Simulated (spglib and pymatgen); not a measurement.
Space group Pm-3m (No. 221); a = b = c = 3.8399 Å, α = β = γ = 90.00°

```tsv
atom	site	symmetry	x	y	z
In	1a	m-3m	0.0000	0.0000	0.0000
Ni	3c	4/mm.m	0.0000	0.5000	0.5000
N	1b	m-3m	0.5000	0.5000	0.5000
```

### Question
Decompose the zone-centre vibrations into irreducible representations and say which are IR or Raman active.

### Answer
Point group m-3m, 5 atoms in the primitive cell, 15 modes. Γ = 4T1u + T2u. Acoustic: T1u. IR active: 3T1u. Raman active: none. Silent: T2u. (Labels as in phonopy's character tables, standard setting.)

Structure: Materials Project mp-1070713, relaxed with DFT. Analysis: spglib and pymatgen, 0.01 Å.
